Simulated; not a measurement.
## Window, cutoff, shift and broadening in a BSE run on Ga2O3 (C2/m)

Which settings matter for the excitons and spectrum of Ga2O3 (C2/m)?

Main program and level: unnamed code; Bethe-Salpeter equation with static RPA screening on PBE, plane waves, PAW; PAW set soft_1.

**1. The starting structure**

The structure is monoclinic, space group C2/m (No. 12). Conventional cell: a = 12.214 Å, b = 3.037 Å, c = 5.798 Å, α = 90.00°, β = 103.83°, γ = 90.00°. Nearest to Ga lie 4 O at 1.83 to 1.86 Å. Nearest to Ga lie 6 O at 1.94 to 2.07 Å. Nearest to O lie 3 Ga at 1.83 to 1.94 Å. Nearest to O lie 4 Ga at 1.86 to 2.07 Å. Nearest to O lie 3 Ga at 1.83 to 1.94 Å. Farther neighbours and most contacts between anions are not listed.

The cell and positions come from the Crystallography Open Database and are kept as given unless a step says otherwise.

The rigid shift of the empty bands comes from a G0W0 run on this crystal that is not shown here. Each variant departs from the base; the input differences are printed against the step before.

**2. 6×6×4 mesh, bands v12 to c5, scissors 1.791 eV, screening to 150 eV, broadening 0.15 eV**

Light makes an electron and a hole together. The Bethe-Salpeter equation adds their screened attraction and their exchange, in a window of bands around the gap. The screening is rebuilt for this mesh, statically, with 169 empty bands and 150 eV, which need not match the G0W0 run that gave the shift.

Contents of input.yaml:

```yaml
crystal:
  lattice:
    - [6.107, -1.51855, 0.0]
    - [6.107, 1.51855, 0.0]
    - [-1.3859888959, 0.0, 5.630008738]
  atoms:
    - { symbol: Ga, position: [0.0905, 0.0905, 0.7946] }
    - { symbol: Ga, position: [0.9095, 0.9095, 0.2054] }
    - { symbol: Ga, position: [0.65866, 0.65866, 0.31402] }
    - { symbol: Ga, position: [0.34134, 0.34134, 0.68598] }
    - { symbol: O, position: [0.1645, 0.1645, 0.1098] }
    - { symbol: O, position: [0.8355, 0.8355, 0.8902] }
    - { symbol: O, position: [0.1733, 0.1733, 0.5632] }
    - { symbol: O, position: [0.8267, 0.8267, 0.4368] }
    - { symbol: O, position: [0.4959, 0.4959, 0.2566] }
    - { symbol: O, position: [0.5041, 0.5041, 0.7434] }
kpoints:
  mp_grid: { grid: [6, 6, 4] }
hamiltonian:
  xc: pbe
  pseudopotentials: { kind: paw, paw: { folder: soft_1 } }
scf:
  occupations: { method: fixed }
gw:
  n_empty_bands: 169
  ecut_chi: 150
  qp_bands: [v1, c1]
  qp_kpoints: []
  bse:
    transition_bands: [v12, c5]
    qp_source: scissors
    spin: both
    broadening: 0.15
    e_max: 10
    de: 0.1
    n_excitons: 12
    scissors: 1.791
```

Launch:

```
> dft run input.yaml --threads 3 --pin off --max-ram 92160MiB --backend cuda --events-out ev --progress --plain --runs-dir out --devices 1 --max-vram 13GiB
```

Numbers of over 12 decimals in the logs are rounded to 6 here.

The program printed:

```text
GPUs: using 1 of 1 available (devices: 1).
Engine: dft, x86_64-unknown-linux-gnu
Pseudopotentials: kind: paw
Pseudopotential: Ga, paw, valence charge 13, recommended cutoff 420 eV (normal), soft_1/Ga.paw
Pseudopotential: O, paw, valence charge 6, recommended cutoff 420 eV (normal), soft_1/O.paw
Functional definition: PBE
  parameter kappa = 0.804
  parameter beta = 0.066725
  exchange = pbe_x(kappa = kappa, mu = beta*pi^2/3)
  correlation = pbe_c(beta = beta)
device memory: the entry about to start is reckoned to put 4.4 GiB on a device that reports 41.7 GiB free (of which the cap on the GPU budget leaves the run 13.0 GiB)
GPU FFT provider: cuFFT
GPU libraries: cuBLAS 13.8.2, cuFFT 12.4.0, cuSOLVER 12.3.4
Crystal: 10 atoms, lattice volume = 104.423 Å³
Basis set: ecut = 420 eV, 2037 PW (Γ)
Bands: 54, of which v1, the nominal top of the filled ones, is band 44 counted from 1 (43 counted from 0)
Symmetry: 4 space group operations
Space group: C2/m (ITA 12), of the structure as read, at distance tolerance 4.7e-5 Å
k-points: 47 of 144
Non-local potential: Ga, projectors of the file, l = 0: 2, l = 1: 2, l = 2: 3, l = 3: 1
Non-local potential: O, projectors of the file, l = 0: 2, l = 1: 2, l = 2: 1
PAW form: soft (Blöchl's): semilocal exchange-correlation on the pseudo side does not see the compensation charge
PAW one-centre angular grid: Ga, 590 points (default); XC on 64 Gauss nodes
PAW one-centre angular grid: O, 110 points (default); XC on 64 Gauss nodes
Initial density: superposition of atomic densities (chi_scale 0.1, normalization cell, long waves kept (reshape's long-wave potential 0.03 eV rms))
Initial wavefunctions: pseudopotential atomic-orbital guess
GPU buffer pool allocated for 81000 grid points (all kernels)
GPU transforms: local potential and band sums: pruned to the plane-wave sphere, on 45×45×40
Functional: x = pbe(κ = 0.804, μ = 0.219515), c = pbe(β = 0.066725)
SCF iter   1: F=—  HF=-18542.544750 eV  |F-HF|=—  |Δ(HF+E_count)|=         —  Δρ=1.23e-1  dr2=7.77e0  ethr=3.10e-3  ⟨swp⟩=4.1  Hψ=7390  notcnv=0  defer=282
preconditioner: auto → Resta (q_TF=auto, 2.652 Å⁻¹)  ε∞=4.2  [insulator: Δε(μ)=2.951 eV  Ē_g=18.920 eV  n_scr=34 (ndim 8)  ℏωp=34.1 eV  f_vac=0.000  ε∞_Penn≈4.2]
SCF iter   2: F=—  HF=-18540.569656 eV  |F-HF|=—  |Δ(HF+E_count)|=    1.98e0  Δρ=5.44e-2  dr2=1.46e0  ethr=3.10e-3  ⟨swp⟩=2.1  Hψ=5017  notcnv=0  defer=277
SCF iter   3: F=—  HF=-18540.055859 eV  |F-HF|=—  |Δ(HF+E_count)|=   5.14e-1  Δρ=1.63e-2  dr2=2.08e-1  ethr=1.66e-3  ⟨swp⟩=3.0  Hψ=3658  notcnv=0  defer=358
SCF iter   4: F=—  HF=-18540.005661 eV  |F-HF|=—  |Δ(HF+E_count)|=   5.02e-2  Δρ=4.89e-3  dr2=1.92e-2  ethr=2.37e-4  ⟨swp⟩=2.0  Hψ=4324  notcnv=0  defer=376
SCF iter   5: F=—  HF=-18540.018747 eV  |F-HF|=—  |Δ(HF+E_count)|=   1.31e-2  Δρ=2.58e-3  dr2=4.93e-3  ethr=2.19e-5  ⟨swp⟩=2.0  Hψ=4507  notcnv=0  defer=376
SCF iter   6: F=—  HF=-18540.021553 eV  |F-HF|=—  |Δ(HF+E_count)|=   2.81e-3  Δρ=3.68e-4  dr2=1.19e-4  ethr=5.61e-6  ⟨swp⟩=2.0  Hψ=4324  notcnv=0  defer=376
SCF iter   7: F=—  HF=-18540.021779 eV  |F-HF|=—  |Δ(HF+E_count)|=   2.25e-4  Δρ=2.67e-4  dr2=5.73e-5  ethr=1.35e-7  ⟨swp⟩=2.0  Hψ=4601  notcnv=0  defer=371
SCF iter   8: F=—  HF=-18540.021774 eV  |F-HF|=—  |Δ(HF+E_count)|=   4.32e-6  Δρ=8.71e-5  dr2=5.37e-6  ethr=6.51e-8  ⟨swp⟩=2.0  Hψ=4445  notcnv=0  defer=100
SCF iter   9: F=—  HF=-18540.021776 eV  |F-HF|=—  |Δ(HF+E_count)|=   1.81e-6  Δρ=1.79e-5  dr2=2.79e-7  ethr=6.10e-9  ⟨swp⟩=2.0  Hψ=4227  notcnv=0  defer=100
SCF iter  10: F=-18540.021777 eV  HF=-18540.021777 eV  |F-HF|=1.45e-9  |Δ(HF+E_count)|=   3.15e-7  Δρ=4.81e-6  dr2=1.95e-8  ethr=1.14e-10  ⟨swp⟩=10.0  Hψ=9228  notcnv=0
SCF 1 converged in 10 iterations: F = -18540.021777 eV  dr2 = 1.95e-8
[...]
device memory: the entry about to start is reckoned to put 4.7 GiB (of the 5.1 GiB reckoned in all, the device holds 0.4 GiB already) on a device that reports 41.4 GiB free (of which the cap on the GPU budget leaves the run 12.6 GiB)
NSCF: frozen V_eff on 47 k-points, pencils in batches of 32, up to order 216
[...]
device memory: the entry about to start is reckoned to put 4.4 GiB on a device that reports 42.8 GiB free (of which the cap on the GPU budget leaves the run 13.0 GiB)
NSCF: frozen V_eff on 47 k-points
G₀W₀ screening: q 1/47
[... further progress lines ...]
BSE kernel: spin channel 1/2
BSE solve: spin channel 1/2
BSE kernel: spin channel 2/2
BSE solve: spin channel 2/2
device memory: the entry about to start is reckoned to put 1.0 GiB on a device that reports 24.8 GiB free (of which the cap on the GPU budget leaves the run 13.0 GiB)
NSCF: frozen V_eff on 1 k-points
device memory: the entry about to start is reckoned to put 1.0 GiB on a device that reports 24.5 GiB free (of which the cap on the GPU budget leaves the run 13.0 GiB)
NSCF: frozen V_eff on 1 k-points
device memory: the entry about to start is reckoned to put 1.0 GiB on a device that reports 18.4 GiB free (of which the cap on the GPU budget leaves the run 13.0 GiB)
NSCF: frozen V_eff on 1 k-points
SCF converged after 10 iterations
Free energy (F): -18540.021777 eV
Harris-Foulkes:  -18540.021777 eV  (|F-HF|=1.45e-9)
Internal energy: -18540.021777 eV  (E = F + TS)
E sigma→0 (E₀):  -18540.021777 eV
Fermi energy:    8.179674 eV
--- Per-component energies (eV) ---
  E_band       = -92.074976
  E_kinetic    = 1466.472930
  E_local      = -6976.133363  (includes V_loc(G=0)·N_el)
  E_nonlocal   = -31.384392
  E_hartree    = 4087.007642
  E_xc         = -678.057593
  E_vxc        = -767.476883  (∫ρ·V_xc dr)
  E_paw        = -8983.157056  (= ΣΔE_a)
  E_vpaw       = -1957.571779  (= ΣTr[D̂ρ^β])
  E_aug_tail   = 0.003645  (compensation charges beyond the density's cutoff)
  E_ewald      = -7424.773589
  E_smearing   = -0.000000  (= −TS)
  E_closure    = -0.000000  (closes the sum)
  Σ components = -18540.021777   (vs F -18540.021777, Δ=0.00e0)
--- Band table (eV; the first three rows and the last of 47) ---
  k-point 0: bands = [... 40 lower, 7.5320, 7.7139, 7.9043, 8.1665, 10.6269, 13.9369, 14.9677, 14.9978, ... 6 higher]
  k-point 1: bands = [... 40 lower, 7.5489, 7.6295, 7.7209, 7.9238, 11.5583, 14.1022, 14.7510, 15.1728, ... 6 higher]
  k-point 2: bands = [... 40 lower, 7.5375, 7.5631, 7.6956, 7.8847, 12.9988, 13.1279, 14.9642, 15.4621, ... 6 higher]
  k-point 46: bands = [... 40 lower, 7.5599, 7.5881, 7.5975, 8.1797, 13.4164, 13.5469, 14.4835, 14.7784, ... 6 higher]
--- G₀W₀: static screening alone, 144 q-points, 169 empty bands' worth ---
  eigenvalues of the whole cell's RPA ε∞ on this k-mesh (on a slab, of 1 + 4πα/V) = 3.8174, 3.9519, 3.9567; static W/v taken at q = 0 is 0.253451
  no quasiparticle row is asked (gw.qp_kpoints: []): no self-energy is formed
--- BSE, the full Hamiltonian: transition bands 33..49 (1-based), QP source scissors Δ = 1.7910 eV, η = 0.1500 eV ---
  direct gap over the transition bands E_g = 4.2513 eV
  independent-particle ε₂ (isotropic): the first peak in photon energy that reaches 0.5 of the largest value on the photon grid stands at 9.2000 eV
  singlet: D = 8640 transitions (at most N_k N_v N_c = 144·12·5), matrices of 298.70 MB by symmetry, their asymmetry as assembled 4.24e-18
    solver: dense (8640 poles)
    ε₂ (isotropic): the first peak in photon energy that reaches 0.5 of the largest value on the photon grid stands at 5.0000 eV
    lowest excitons Ω (binding E_g − Ω): Ω1 = 3.8566 eV (0.3947 eV) Ω2 = 4.1289 eV (0.1224 eV) Ω3 = 4.3083 eV (-0.0570 eV)
  triplet (exchange-off; dark — its exciton energies are the physical product): D = 8640 transitions (at most N_k N_v N_c = 144·12·5), matrices of 298.70 MB by symmetry, their asymmetry as assembled 3.77e-18
    solver: dense (8640 poles)
    ε₂ (isotropic): the first peak in photon energy that reaches 0.5 of the largest value on the photon grid stands at 4.9000 eV
    lowest excitons Ω (binding E_g − Ω): Ω1 = 3.8404 eV (0.4109 eV) Ω2 = 4.1139 eV (0.1374 eV) Ω3 = 4.2879 eV (-0.0366 eV)
```

Wall time 3.3 min (1 × NVIDIA H100 80GB HBM3 (shared by 6 runs) with 3 threads of AMD EPYC 7R13 (Zen 3), shared host); peak memory 3.1 GiB; 7.9 min of CPU time.

Numbers from this step:

```
RPA ε∞ on this mesh (eigenvalues)                              : 3.817, 3.952, 3.957
lowest singlet exciton                                         : 3.857 eV
binding of the lowest state below the direct gap               : 0.3947 eV
first strong exciton (over a fiftieth of the strongest listed) : 3.857 eV
direct gap of the transition levels                            : 4.251 eV
transitions in the window                                      : 8640
lowest triplet exciton                                         : 3.840 eV
triplet binding                                                : 0.4109 eV
```

The binding is 0.93 times the screened Coulomb term of one mesh cell (0.42 eV), so it is not shown settled.

The lowest singlet stands at 3.857 eV, 0.395 eV under the least direct gap on its mesh.

The ε₂ has structure finer than the step of the table below, so its rows give means over 0.5 eV, whole bins alone (the curve runs from 0 to 10 eV). Peaks (eV: height): BSE xx 5.40: 2.41, 5.90: 2.11, 7.60: 2.80, 9.50: 2.90; BSE yy 5.90: 2.90, 6.40: 2.83, 7.40: 2.89, 8.80: 2.95; BSE zz 3.90: 1.72, 5.00: 2.52, 7.00: 3.56, 8.00: 4.13; no interaction, no local fields xx 4.50: 0.733, 8.80: 2.88; no interaction, no local fields yy 5.70: 1.38, 6.30: 1.48, 6.90: 1.74, 9.70: 3.12.

Lorentzian half-width 0.15 eV; transition window only. Limits: finite bands, cutoff and mesh; no spin-orbit coupling; exciton not shown settled in the k mesh. Table of ε₂ by photon energy; means over each step:

```
photon energy (eV)   BSE xx   BSE yy   BSE zz  no interaction, no local fields xx  no interaction, no local fields yy  no interaction, no local fields zz
               0.5  0.00533  0.00477  0.00618                             0.00301                             0.00267                             0.00333
               1.0   0.0112  0.00995   0.0131                             0.00623                             0.00550                             0.00692
               1.5   0.0185   0.0161   0.0218                             0.00993                             0.00868                              0.0111
               2.0   0.0286   0.0240   0.0343                              0.0145                              0.0125                              0.0164
               2.5   0.0450   0.0354   0.0561                              0.0208                              0.0173                              0.0240
               3.0   0.0791   0.0539    0.110                              0.0307                              0.0240                              0.0369
               3.5    0.216   0.0910    0.476                              0.0510                              0.0342                              0.0688
               4.0     1.09    0.212     1.27                               0.144                              0.0536                               0.307
               4.5     1.06     1.06    0.990                               0.516                               0.118                               0.635
               5.0     1.83     1.98     1.94                               0.455                               0.467                               0.448
               5.5     1.91     1.96     1.60                               0.962                               0.879                                1.00
               6.0     1.81     2.36     2.02                                1.19                                1.09                                1.13
               6.5     1.86     2.57     2.19                                1.42                                1.29                                1.27
               7.0     2.03     2.06     3.05                                1.48                                1.64                                1.28
               7.5     2.67     2.66     3.47                                1.49                                1.49                                1.69
               8.0     2.57     2.33     3.77                                1.89                                2.13                                2.02
               8.5     2.46     2.84     2.60                                2.47                                2.09                                2.95
               9.0     2.66     2.78     2.41                                2.65                                2.53                                3.51
               9.5     2.78     2.60     2.21                                2.63                                2.88                                3.49
```

**3. Changed: levels from G0W0**

Each level now takes its own G0W0 correction in place of one rigid shift; window or cutoffs may differ too, as the input shows.

Changes to input.yaml since step 2:

```diff
@@ -24,14 +24,13 @@
 gw:
-  n_empty_bands: 169
+  n_empty_bands: 311
   ecut_chi: 150
   qp_bands: [v1, c1]
-  qp_kpoints: []
+  screening: { model: contour_deformation }
   bse:
-    transition_bands: [v12, c5]
-    qp_source: scissors
+    transition_bands: [v10, c2]
+    qp_source: gw
     spin: both
     broadening: 0.15
-    e_max: 10
-    de: 0.1
+    e_max: 8
+    de: 0.05
     n_excitons: 12
-    scissors: 1.791
```

The program printed:

```text
GPUs: using 1 of 1 available (devices: 1).
[...]
GPU FFT provider: cuFFT
GPU libraries: cuBLAS 13.8.2, cuFFT 12.4.0, cuSOLVER 12.3.4
Crystal: 10 atoms, lattice volume = 104.423 Å³
Basis set: ecut = 420 eV, 2037 PW (Γ)
Bands: 54, of which v1, the nominal top of the filled ones, is band 44 counted from 1 (43 counted from 0)
Symmetry: 4 space group operations
[...]
k-points: 47 of 144
[...]
GPU buffer pool allocated for 81000 grid points (all kernels)
[...]
SCF iter   1: F=—  HF=-18542.544750 eV  |F-HF|=—  |Δ(HF+E_count)|=         —  Δρ=1.23e-1  dr2=7.77e0  ethr=3.10e-3  ⟨swp⟩=4.1  Hψ=7390  notcnv=0  defer=282
[...]
SCF iter  10: F=-18540.021777 eV  HF=-18540.021777 eV  |F-HF|=1.45e-9  |Δ(HF+E_count)|=   3.15e-7  Δρ=4.81e-6  dr2=1.95e-8  ethr=1.14e-10  ⟨swp⟩=10.0  Hψ=9228  notcnv=0
SCF 1 converged in 10 iterations: F = -18540.021777 eV  dr2 = 1.95e-8
[...]
0    37      6.5584   -27.1886     4.6696   -21.4605  0.7666     5.4824     5.5000  root
     0    38      6.6004   -26.3810     4.8032   -20.6004  0.7611     5.6078     5.6231  root
     0    39      7.2272   -27.5310     4.4407   -22.1898  0.7710     6.3162     6.3267  root
     0    40      7.5136   -28.1755     4.6510   -22.6253  0.7687     6.6040     6.6144  root
     0    41      7.5320   -27.7284     4.7075   -22.1697  0.7668     6.6715     6.6807  root
     0    42      7.7139   -27.2294     4.9239   -21.3844  0.7634     6.7810     6.7929  root
[...]
46    43      7.5975   -27.3364     4.8580   -21.5534  0.7660     6.6609     6.6725  root
    46    44      8.1797   -27.2002     4.9850   -21.3162  0.7631     7.2695     7.2807  root
    46    45     13.4164   -13.2635    -3.8786   -18.3496  0.8133    14.6384    14.6239  root
    46    46     13.5469   -12.4146    -3.9567   -17.5435  0.8113    14.7332    14.7190  root
[...]
direct gap over the transition bands E_g = 4.2487 eV
[...]
solver: dense (2880 poles)
[...]
solver: dense (2880 poles)
[...]
[key lines of the parts left out:]
SCF converged after 10 iterations
Free energy (F): -18540.021777 eV
Fermi energy:    8.179674 eV
```

Elapsed: 8.5 min, on 1 × NVIDIA H100 80GB HBM3 (shared by 6 runs) with 3 threads; peak memory 3.2 GiB.

Numbers from this step:

| Quantity | Value |
| --- | --- |
| RPA ε∞ on this mesh (eigenvalues) | 3.834, 3.971, 3.975 |
| lowest singlet exciton | 3.862 eV |
| binding of the lowest state below the direct gap | 0.3862 eV |
| first strong exciton (over a fiftieth of the strongest listed) | 3.862 eV |
| direct gap of the transition levels | 4.249 eV |
| transitions in the window | 2880 |
| lowest triplet exciton | 3.851 eV |
| triplet binding | 0.3976 eV |

The binding is 0.92 times the screened Coulomb term of one mesh cell (0.42 eV), so it is not shown settled.

The lowest singlet stands at 3.862 eV, 0.386 eV under the least direct gap on its mesh; the first exciton run gave 3.857 eV and 0.395 eV.

(Continued in part 2 of 3.)

[Paths, hosts, dates, memory and timing lines, banners, echoed tables and standing remarks are left out of the program output.]

[Logs are printed without paths, hosts, clocks, repeated set-up lines and the standing remarks that a program may print on its own settings, such as how far it seeks lower states.]

[Runs of the session that timed out or met a known fault of the program may be left out.]

[Cells called generated may have been cut or substituted from an entry of the Crystallography Open Database or the Materials Project.]

[Hosts, paths, dates, database ids (printed as entryN), source tags and the programs' standing remarks are cut or masked in the printed files.]
